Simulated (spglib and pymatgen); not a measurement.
This cell was written in a non-standard basis with a shifted origin.

```yaml
crystal:
  lattice:
    - [-5.01483, 2.84842, -7.26444]
    - [4.68928, 6.17790, 5.08707]
    - [0.83313, 2.02128, -11.63600]
  atoms:
    - { symbol: Na, position: [0.19457, 0.97368, 0.44959] }
    - { symbol: Na, position: [0.64537, 0.37738, 0.61669] }
    - { symbol: Na, position: [0.86147, 0.22278, 0.10779] }
    - { symbol: Na, position: [0.27397, 0.66578, 0.13329] }
    - { symbol: Na, position: [0.23407, 0.04118, 0.94899] }
    - { symbol: Na, position: [0.86537, 0.65738, 0.11669] }
    - { symbol: Na, position: [0.62877, 0.03948, 0.94959] }
    - { symbol: Na, position: [0.19687, 0.57838, 0.44899] }
    - { symbol: Na, position: [0.63717, 0.80258, 0.63329] }
    - { symbol: Na, position: [0.21967, 0.36458, 0.60779] }
    - { symbol: P, position: [0.76127, 0.70378, 0.74119] }
    - { symbol: P, position: [0.07447, 0.31808, 0.23449] }
    - { symbol: P, position: [0.61937, 0.84188, 0.16339] }
    - { symbol: P, position: [0.06727, 0.89778, 0.24119] }
    - { symbol: P, position: [0.18827, 0.70428, 0.73449] }
    - { symbol: P, position: [0.50397, 0.32118, 0.22989] }
    - { symbol: P, position: [0.19597, 0.12918, 0.72989] }
    - { symbol: P, position: [0.78317, 0.17808, 0.66339] }
    - { symbol: Sr, position: [0.60927, 0.97968, 0.44529] }
    - { symbol: Sr, position: [0.63907, 0.44988, 0.94529] }
    - { symbol: Ta, position: [0.94617, 0.85128, 0.83899] }
    - { symbol: Ta, position: [0.11697, 0.18048, 0.33899] }
```

Problem. What is the symmetry of this crystal? Give space group, standard cell and sites.

Solution. Monoclinic, point group m, Pearson symbol mS44; the primitive cell holds 22 atoms. Sites, in one of the equivalent choices of origin:

Space group Cc (No. 9); a = 9.291 Å, b = 16.057 Å, c = 7.348 Å, α = γ = 90.00°, β = 90.12°

```csv
atom,site,symmetry,x,y,z
Na,4a,1,0.0061,0.5329,0.1121
Na,4a,1,0.2029,0.7314,0.1115
Na,4a,1,0.4953,0.6400,0.2792
Na,4a,1,0.2785,0.4316,0.2958
Na,4a,1,0.2190,0.0709,0.7703
Sr,4a,1,0.2979,0.2351,0.1078
Ta,4a,1,0.4968,0.1646,0.5015
P,4a,1,0.0015,0.1931,0.8970
P,4a,1,0.2875,0.0960,0.3924
P,4a,1,0.2119,0.5970,0.4037
P,4a,1,0.0027,0.3319,0.3259
```

Coordinates from mp-1220774 of the Materials Project (computed, not measured). By spglib and pymatgen, symprec 0.01 Å.
